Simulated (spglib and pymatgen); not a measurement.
This cell was written in a non-standard basis with a shifted origin.

```yaml
crystal:
  lattice:
    - [-5.58045, 6.04386, 4.14611]
    - [7.87635, -3.11232, 1.50360]
    - [2.23987, -1.71025, -8.12664]
  atoms:
    - { symbol: F, position: [0.37213, 0.40971, 0.69471] }
    - { symbol: F, position: [0.41802, 0.94485, 0.62549] }
    - { symbol: F, position: [0.69965, 0.59885, 0.16061] }
    - { symbol: F, position: [0.37213, 0.77133, 0.33309] }
    - { symbol: F, position: [0.65376, 0.06371, 0.22983] }
    - { symbol: F, position: [0.16630, 0.07625, 0.24237] }
    - { symbol: F, position: [0.69965, 0.23723, 0.52223] }
    - { symbol: F, position: [0.16630, 0.31899, 0.99963] }
    - { symbol: F, position: [0.90548, 0.68957, 0.85569] }
    - { symbol: F, position: [0.90548, 0.93231, 0.61295] }
    - { symbol: F, position: [0.41802, 0.70211, 0.86823] }
    - { symbol: F, position: [0.65376, 0.30645, 0.98709] }
    - { symbol: Pb, position: [0.00175, 0.72014, 0.64352] }
    - { symbol: Pb, position: [0.07003, 0.28842, 0.21180] }
    - { symbol: Zr, position: [0.03589, 0.25428, 0.67766] }
    - { symbol: Zr, position: [0.03589, 0.75428, 0.17766] }
```

### Question
Determine the space group and list the independent atoms.

### Answer
Orthorhombic, point group mmm, Pearson symbol oS32; the primitive cell holds 16 atoms. Sites, in one of the equivalent choices of origin:

Space group Cmme (No. 67); a = 7.527 Å, b = 11.246 Å, c = 5.310 Å, α = 90.00°, β = 90.00°, γ = 90.00°

```json
[
 {"atom": "Zr", "site": "4a", "symmetry": "222", "x": "0.2500", "y": "0.0000", "z": "0.0000"},
 {"atom": "Pb", "site": "4g", "symmetry": "mm2", "x": "0.0000", "y": "0.2500", "z": "0.4659"},
 {"atom": "F", "site": "16o", "symmetry": "1", "x": "0.3129", "y": "0.1286", "z": "0.2563"},
 {"atom": "F", "site": "8m", "symmetry": "m..", "x": "0.0000", "y": "0.0692", "z": "0.1638"}
]
```

Coordinates from mp-7310 of the Materials Project (computed, not measured). By spglib and pymatgen, symprec 0.01 Å.
